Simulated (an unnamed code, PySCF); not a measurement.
Series Al-XY, Y = fluoro, computed as singlets and as triplets. Gas-phase values, no solvent. One relaxed conformer stands for each flexible species; it need not be the lowest. Strings in code marks are SMILES.

Quantity: adiabatic spin-state energy, in eV. HF references are unrestricted for open shells and restricted for singlets. The restricted reference of `[F][Al-][Cl]`, `[OH][Al-][F]`, `[NH2][Al-][F]`, `[F][Al-][SiH3]`, `[F][Al-][SH]`, `[C-]#[N+][Al-][F]` and `[F][AlH-]` is unstable towards unrestricted orbitals. Levels without diffuse functions put anions too high.

Level 1: frozen-core CCSD(T)/aug-cc-pVTZ // PBE0-D3(BJ)/def2-TZVPD (unnamed code)
Level 2: r2SCAN0/aug-cc-pVTZ // PBE0-D3(BJ)/def2-TZVPD (unnamed code)
Level 3: B3LYP/LANL2DZ // PBE0-D3(BJ)/def2-TZVPD (PySCF)
Level 4: HF/3-21G // PBE0-D3(BJ)/def2-TZVPD (PySCF)

```tsv
species	level 1	level 2	level 3	level 4
`[F][Al-][SiH3]`: multiplicity 3 minus multiplicity 1	1.05	0.72	1.22	0.74
`[F][Al-][SH]`: multiplicity 3 minus multiplicity 1	1.76	1.43	1.96	1.46
`[C-]#[N+][Al-][F]`: multiplicity 3 minus multiplicity 1	1.79	1.43	1.84	1.41
`[F][Al-][Cl]`: multiplicity 3 minus multiplicity 1	1.95	1.62	2.22	1.73
`[OH][Al-][F]`: multiplicity 3 minus multiplicity 1	1.86	1.53	2.17	1.71
`[NH2][Al-][F]`: multiplicity 3 minus multiplicity 1	1.74	1.42	2.04	1.59
`[F][AlH-]`: multiplicity 3 minus multiplicity 1	1.08	0.76	1.17	0.74
```
